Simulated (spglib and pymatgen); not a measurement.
YB4 in P4/mbm

Space group P4/mbm (No. 127); a = 7.1041 Å, b = 7.1041 Å, c = 4.0190 Å, α = 90.00°, β = 90.00°, γ = 90.00°

| atom | site | symmetry | x | y | z |
|---|---|---|---|---|---|
| Y | 4g | m.2m | 0.1823 | 0.3177 | 0.0000 |
| B | 8j | m.. | 0.1758 | 0.0383 | 0.5000 |
| B | 4e | 4.. | 0.0000 | 0.0000 | 0.2030 |
| B | 4h | m.2m | 0.4128 | 0.0872 | 0.5000 |

Problem. Expand the sites to the full conventional cell.

Solution. 20 atoms, in fractional coordinates:

```
atom       x       y       z
----  ------  ------  ------
Y     0.1823  0.3177  0.0000
Y     0.3177  0.8177  0.0000
Y     0.6823  0.1823  0.0000
Y     0.8177  0.6823  0.0000
B     0.0383  0.8242  0.5000
B     0.1758  0.0383  0.5000
B     0.3242  0.5383  0.5000
B     0.4617  0.3242  0.5000
B     0.5383  0.6758  0.5000
B     0.6758  0.4617  0.5000
B     0.8242  0.9617  0.5000
B     0.9617  0.1758  0.5000
B     0.0000  0.0000  0.2030
B     0.0000  0.0000  0.7970
B     0.5000  0.5000  0.2030
B     0.5000  0.5000  0.7970
B     0.0872  0.5872  0.5000
B     0.4128  0.0872  0.5000
B     0.5872  0.9128  0.5000
B     0.9128  0.4128  0.5000
```

Coordinates from mp-637 of the Materials Project (computed, not measured). Analysis: spglib and pymatgen, 0.01 Å.
